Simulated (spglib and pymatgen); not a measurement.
```cif
data_Fe4Se4Tl2
_chemical_formula_sum 'Tl2 Fe4 Se4'
_space_group_name_H-M_alt 'I4/mmm'
_space_group_IT_number 139
_space_group_name_Hall '-I 4 2'
_cell_length_a 3.70269
_cell_length_b 3.70269
_cell_length_c 15.38847
_cell_angle_alpha 90.000
_cell_angle_beta 90.000
_cell_angle_gamma 90.000
loop_
_atom_site_label
_atom_site_type_symbol
_atom_site_symmetry_multiplicity
_atom_site_Wyckoff_symbol
_atom_site_fract_x
_atom_site_fract_y
_atom_site_fract_z
_atom_site_occupancy
Tl1 Tl 2 a 0.00000 0.00000 0.00000 1
Fe1 Fe 4 d 0.00000 0.50000 0.25000 1
Se1 Se 4 e 0.00000 0.00000 0.35730 1
```

How many optical modes are there at Γ, of which symmetry, and which show in IR and Raman spectra?

Point group 4/mmm, 5 atoms in the primitive cell, 15 modes. Γ = A1g + B1g + 2Eg + 3A2u + 3Eu. Acoustic: A2u + Eu. IR active: 2A2u + 2Eu. Raman active: A1g + B1g + 2Eg. Silent: none. (Labels as in phonopy's character tables, standard setting.)

Structure: Materials Project mp-3021, relaxed with DFT. Analysis: spglib and pymatgen, 0.01 Å.
